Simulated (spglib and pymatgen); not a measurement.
```cif
data_Cr12O32Tl4
_chemical_formula_sum 'Cr12 Tl4 O32'
_space_group_name_H-M_alt 'C2/m'
_space_group_IT_number 12
_space_group_name_Hall '-C 2y'
_cell_length_a 8.58578
_cell_length_b 5.45607
_cell_length_c 15.51591
_cell_angle_alpha 90.000
_cell_angle_beta 95.620
_cell_angle_gamma 90.000
loop_
_atom_site_label
_atom_site_type_symbol
_atom_site_symmetry_multiplicity
_atom_site_Wyckoff_symbol
_atom_site_fract_x
_atom_site_fract_y
_atom_site_fract_z
_atom_site_occupancy
Cr1 Cr 2 c 0.50000 0.50000 0.50000 1
Cr2 Cr 2 a 0.00000 0.00000 0.00000 1
Cr3 Cr 4 i 0.37550 0.00000 0.10060 1
Cr4 Cr 4 i 0.37540 0.00000 0.60060 1
Tl1 Tl 4 i 0.00040 0.00000 0.25000 1
O1 O 4 i 0.22380 0.00000 0.02720 1
O2 O 4 i 0.22360 0.00000 0.52720 1
O3 O 4 i 0.32340 0.00000 0.19750 1
O4 O 4 i 0.17660 0.50000 0.30240 1
O5 O 8 j 0.48340 0.25200 0.08900 1
O6 O 8 j 0.01660 0.24810 0.41100 1
```

Q: List the strongest reflections for Cu Kα1 radiation (λ = 1.54056 Å).

A: Simulated powder pattern, Cu Kα1, λ = 1.54056 Å (kinematic, ideal powder, no thermal factors, no anomalous dispersion; the 30 strongest lines at most, above 1 %, up to 2θ = 90°):

```
2θ (°)  I/Imax (%)       hkl
------  ----------  --------
11.45           15     (002)
19.29           61     (110)
20.77           68     (200)
22.76           51  (-2 0 2)
23.01           95     (112)
23.02           18     (004)
29.39          100  (-1 1 4)
31.00           56     (114)
32.73           15     (204)
32.80           40     (020)
34.83           18     (006)
35.53           59     (310)
38.43           20     (312)
40.30           29  (-2 2 2)
40.45           20     (024)
40.94           16  (-3 1 4)
42.72           12     (206)
44.77           15  (-2 2 4)
47.01           18     (224)
48.21           16  (-3 1 6)
49.86           13  (-2 0 8)
50.79           13     (404)
52.32           14     (118)
56.37           14     (510)
56.47           15  (-1 3 4)
58.06           15  (-4 2 4)
60.33           12     (330)
60.97           14  (-2 2 8)
61.79           15     (424)
63.06           10     (318)
```

The structure is the DFT-relaxed one (GGA, GGA+U or r2SCAN) of Materials Project entry mp-561221. By spglib and pymatgen, symprec 0.01 Å.
